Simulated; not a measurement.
This concerns the energy of the reaction as written. Reaction: 4 cell B → cell A. Negative: the products are lower in energy.

Cell A: a slab of composition Pt4Se8, 12 atoms, hexagonal cell of 3.73 Å (12.0 Å²), symmetry P-3m1, 17.4 Å thick under 16 Å of vacuum, in-plane vectors held at the given values, so it may be strained; planes from bottom to top: (Se | Pt | Se) × 4; a model cell; partly filled levels (a metallic host or states in the gap) with PBE; spin state with PBE: run without spin, k-point mesh 9×9×1.
```yaml
crystal:
  lattice:
    - [3.72700, 0.00000, 0.00000]
    - [-1.86350, 3.22768, 0.00000]
    - [0.00000, 0.00000, 33.83300]
  atoms:
    - { symbol: Se, position: [0.66667, 0.33333, 0.24303] }
    - { symbol: Pt, position: [0.00000, 0.00000, 0.28227] }
    - { symbol: Se, position: [0.33333, 0.66667, 0.32045] }
    - { symbol: Se, position: [0.66667, 0.33333, 0.38916] }
    - { symbol: Pt, position: [0.00000, 0.00000, 0.42773] }
    - { symbol: Se, position: [0.33333, 0.66667, 0.46632] }
    - { symbol: Se, position: [0.66667, 0.33333, 0.53368] }
    - { symbol: Pt, position: [0.00000, 0.00000, 0.57227] }
    - { symbol: Se, position: [0.33333, 0.66667, 0.61084] }
    - { symbol: Se, position: [0.66667, 0.33333, 0.67955] }
    - { symbol: Pt, position: [0.00000, 0.00000, 0.71773] }
    - { symbol: Se, position: [0.33333, 0.66667, 0.75697] }
```

Cell B: a sheet of composition PtSe2, 3 atoms, hexagonal cell of 3.71 Å (11.9 Å²), symmetry P-3m1, 2.6 Å thick under 16 Å of vacuum, in-plane vectors relaxed; planes from bottom to top: Se | Pt | Se; a model cell; spin state with PBE: run without spin, k-point mesh 12×12×1.
```
CELL_PARAMETERS angstrom
      3.70818     0.00000     0.00000
     -1.85409     3.21138     0.00000
      0.00000     0.00000    18.59000
ATOMIC_POSITIONS crystal
  Se 0.66667 0.33333 0.42875
  Pt 0.00000 0.00000 0.50000
  Se 0.33333 0.66667 0.57125
```

Computed with an electronic-structure code (plane waves, PAW), the program's default PAW set, cutoff 420 eV, 500 eV for r2SCAN. The structures are at rest with PBE+D3(BJ), within the held lattices; other levels are single points on them. HSE06 runs on coarser k-point meshes, mended by the PBE difference between the two meshes. Neutral cells; Fermi-Dirac smearing of at most 0.05 eV in the solids, energies taken to zero width. The lattices are those relaxed with PBE+D3(BJ) or held as stated, so at other levels the solids can be strained, which adds to the spread. A dispersion term (D3(BJ), or D4 for r2SCAN) was computed beside these levels and is taken off wherever the name lacks it. Nuclei at rest; no vibrational terms. No structure search was made; lower ones may exist. The runs are scalar-relativistic, without spin-orbit coupling. Values are for these cell sizes. Cell A has symmetry P-3m1 and got no random move, so less symmetric positions, which may lie lower, weren't tried. Cell B has symmetry P-3m1 and got no random move, so less symmetric positions, which may lie lower, weren't tried.

Levels: PBE, PBE+D3(BJ), PBEsol, r2SCAN, r2SCAN+D4, HSE06.

Do the levels agree on the sign?

uphill: PBE (0.32), r2SCAN (0.15), HSE06 (0.40); downhill: PBE+D3(BJ) (-1.37), PBEsol (-0.37), r2SCAN+D4 (-0.56) (values in eV; within 0.05 eV of zero counts as too close to call). The levels span 1.77 eV, from PBE+D3(BJ) (-1.37) to HSE06 (0.40). They disagree on the sign.

The program is an electronic-structure code.
